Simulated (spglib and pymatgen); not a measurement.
## Sm₂Ge₂Ru structure problem

```
CELL_PARAMETERS angstrom
      5.51319    -2.16066     0.00000
      5.51319     2.16066     0.00000
     -5.07412     0.00000     9.10124
ATOMIC_POSITIONS crystal
  Sm 0.68472 0.68472 0.10964
  Sm 0.31528 0.31528 0.89036
  Sm 0.50165 0.50165 0.67334
  Sm 0.49835 0.49835 0.32666
  Ge 0.99471 0.99471 0.12691
  Ge 0.00529 0.00529 0.87309
  Ge 0.15209 0.15209 0.56613
  Ge 0.84791 0.84791 0.43387
  Ru 0.77286 0.77286 0.62466
  Ru 0.22714 0.22714 0.37534
```

Problem. Compute the reciprocal basis b1, b2, b3 (a_i·b_j = 2π δ_ij).

Solution. rows in 1/Å:
```
 0.5698  -1.4540   0.3177
 0.5698   1.4540   0.3177
 0.0000   0.0000   0.6904
```

Zone volume 1.144 Å⁻³.

Problem. How many irreducible k-points remain of a Γ-centred 6×6×3 mesh, with time reversal?

Solution. 34 of 108.

Coordinates from mp-22044 of the Materials Project (computed, not measured). Worked out with spglib and pymatgen to 0.01 Å.
